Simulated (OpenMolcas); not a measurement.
System: [MnF6]2-, a model complex in vacuum: octahedral, Mn–F 1.79 Å; shape imposed, not necessarily the one it adopts.

```xyz
7

Mn     0.0000     0.0000     0.0000
F      1.7870     0.0000     0.0000
F     -1.7870     0.0000     0.0000
F      0.0000     1.7870     0.0000
F      0.0000    -1.7870     0.0000
F      0.0000     0.0000     1.7870
F      0.0000     0.0000    -1.7870
```

Total charge -2.

**Question.** Write the OpenMolcas input for a CASSCF on the 3d orbitals of Mn, averaged over all states of the highest spin that this space holds, in ANO-RCC-VDZP with RICD, no symmetry, and integrals for a later spin-orbit step. Starting orbitals come from a file.

**Answer.** Mn4+ has 3 active electrons in 5 orbitals; the highest spin is the quartet, with 10 states.

```
&GATEWAY
Coord
7
Angstrom
Mn     0.000000     0.000000     0.000000
F      1.787000     0.000000     0.000000
F     -1.787000     0.000000     0.000000
F      0.000000     1.787000     0.000000
F      0.000000    -1.787000     0.000000
F      0.000000     0.000000     1.787000
F      0.000000     0.000000    -1.787000
Basis = ANO-RCC-VDZP
Group = NoSym
NoMove
RICD
AMFI
AngMom = 0.0 0.0 0.0
&SEWARD
* start.h5: active orbitals start as Mn1 3d, inactive ones as the lowest guess orbitals orthogonal to them
&RASSCF
FileOrb = start.h5
Spin = 4
NActEl = 3 0 0
Inactive = 39
RAS2 = 5
CIRoot = 10 10 1
Iter = 200 100
OrbListing = nothing
PrWf = 0.1
```

This input converged in 11 iterations.
